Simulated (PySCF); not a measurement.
Gas-phase reaction: N₂ + C₂H₆ ⇌ 2 CH₂NH

Computed with PySCF and rigid-rotor harmonic-oscillator thermochemistry at 1 bar. † marks an energy on the PBE0/def2-TZVP geometry and frequencies. MP2 and CCSD(T) freeze the core. All species are closed-shell singlets. CH₂NH: computed as isolated molecules; such fragments, hydroxides, amides, oligomers or adducts are transient or little studied in the gas. MP2 isn't extrapolated to the basis-set limit; its ΔH°(298 K) is 304.2 kJ in def2-SVP and 282.4 kJ in def2-TZVPP. CCSD(T) isn't extrapolated to the basis-set limit; its ΔH°(298 K) is 283.3 kJ in def2-SVP and 266.5 kJ in def2-TZVPP. The harmonic model lacks anharmonicity and excited electronic states, which grow with temperature; levels with a mode under 35 cm⁻¹ are left out. Internal rotation in C₂H₆ is treated as a harmonic vibration of one conformer, which makes the entropy rough.

ΔH° and ΔS° at 298 K: BLYP/def2-TZVP† 236 kJ, 35 J/K; CCSD(T)/def2-SVP† 283 kJ, 35 J/K; MP2/def2-SVP† 304 kJ, 35 J/K; LDA/def2-TZVP† 227 kJ, 35 J/K; ωB97M-V/def2-TZVP† 261 kJ, 35 J/K.

Problem. With the heat capacities included, give log10 K (1 bar) at 600, 1200, 1400, 1600, 2500 K from BLYP/def2-TZVP†, CCSD(T)/def2-SVP†, MP2/def2-SVP†, LDA/def2-TZVP†, ωB97M-V/def2-TZVP†.

Solution. 
```tsv
T (K)	BLYP/def2-TZVP†	CCSD(T)/def2-SVP†	MP2/def2-SVP†	LDA/def2-TZVP†	ωB97M-V/def2-TZVP†
600	-18.8	-22.9	-24.7	-18.0	-20.9
1200	-8.6	-10.6	-11.6	-8.2	-9.7
1400	-7.1	-8.9	-9.7	-6.8	-8.1
1600	-6.1	-7.6	-8.3	-5.8	-6.9
2500	-3.4	-4.4	-4.8	-3.2	-3.9
```
